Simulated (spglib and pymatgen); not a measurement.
**K$_{2}$PtS$_{15}$: one structure**

Space group Cc (No. 9); a = 15.242 Å, b = 9.943 Å, c = 12.592 Å, α = 90.00°, β = 91.81°, γ = 90.00°

| atom | site | symmetry | x | y | z |
|---|---|---|---|---|---|
| K | 4a | 1 | 0.2124 | 0.4402 | 0.3603 |
| K | 4a | 1 | 0.1096 | 0.1604 | 0.1024 |
| Pt | 4a | 1 | 0.4898 | 0.2857 | 0.2504 |
| S | 4a | 1 | 0.4834 | 0.0803 | 0.7222 |
| S | 4a | 1 | 0.4758 | 0.1154 | 0.8848 |
| S | 4a | 1 | 0.2416 | 0.1114 | 0.6224 |
| S | 4a | 1 | 0.1423 | 0.2098 | 0.5376 |
| S | 4a | 1 | 0.0258 | 0.1291 | 0.5769 |
| S | 4a | 1 | 0.0639 | 0.5800 | 0.2065 |
| S | 4a | 1 | 0.3945 | 0.0394 | 0.4275 |
| S | 4a | 1 | 0.4661 | 0.2102 | 0.4291 |
| S | 4a | 1 | 0.1180 | 0.1015 | 0.8262 |
| S | 4a | 1 | 0.2288 | 0.1881 | 0.7741 |
| S | 4a | 1 | 0.3496 | 0.1984 | 0.1893 |
| S | 4a | 1 | 0.3811 | 0.5878 | 0.1650 |
| S | 4a | 1 | 0.3146 | 0.3026 | 0.0569 |
| S | 4a | 1 | 0.4185 | 0.4925 | 0.3003 |
| S | 4a | 1 | 0.2681 | 0.4882 | 0.1091 |

**Question.** List the strongest reflections for neutron radiation (λ = 1.5401 Å).

**Answer.** Simulated powder pattern, neutron, λ = 1.5401 Å (kinematic, ideal powder, no thermal factors, coherent scattering alone; the 30 strongest lines at most, above 1 %, up to 2θ = 90°):

| 2θ (°) | d (Å) | I/Imax (%) | hkl |
|---|---|---|---|
| 11.60 | 7.617 | 52 | (200) |
| 12.63 | 7.000 | 100 | (-1 1 1) |
| 12.83 | 6.890 | 100 | (111) |
| 14.06 | 6.293 | 66 | (002) |
| 17.98 | 4.929 | 24 | (-2 0 2) |
| 18.55 | 4.778 | 24 | (202) |
| 19.17 | 4.624 | 34 | (021) |
| 23.88 | 3.723 | 29 | (-3 1 2) |
| 27.51 | 3.239 | 42 | (130) |
| 27.73 | 3.214 | 53 | (402) |
| 27.79 | 3.206 | 32 | (023) |
| 28.38 | 3.142 | 39 | (-1 3 1) |
| 30.19 | 2.957 | 32 | (-4 2 1) |
| 30.36 | 2.941 | 46 | (-2 0 4) |
| 30.51 | 2.927 | 32 | (114) |
| 30.55 | 2.923 | 66 | (421) |
| 31.70 | 2.819 | 29 | (511) |
| 32.49 | 2.752 | 28 | (-4 2 2) |
| 32.89 | 2.720 | 45 | (-3 3 1) |
| 33.67 | 2.659 | 26 | (024) |
| 37.09 | 2.421 | 33 | (-1 1 5) |
| 39.82 | 2.261 | 40 | (620) |
| 40.65 | 2.217 | 38 | (-5 3 1) |
| 49.28 | 1.847 | 24 | (-5 3 4) |
| 51.55 | 1.771 | 64 | (352) |
| 54.99 | 1.668 | 28 | (154) |
| 55.46 | 1.655 | 31 | (317)+(-8 2 3) |
| 58.02 | 1.588 | 27 | (354) |
| 58.85 | 1.567 | 32 | (-9 1 3)+(137) |
| 64.75 | 1.438 | 23 | (408) |

Structure: Materials Project mp-652663, relaxed with DFT. Analysis: spglib and pymatgen, 0.01 Å.
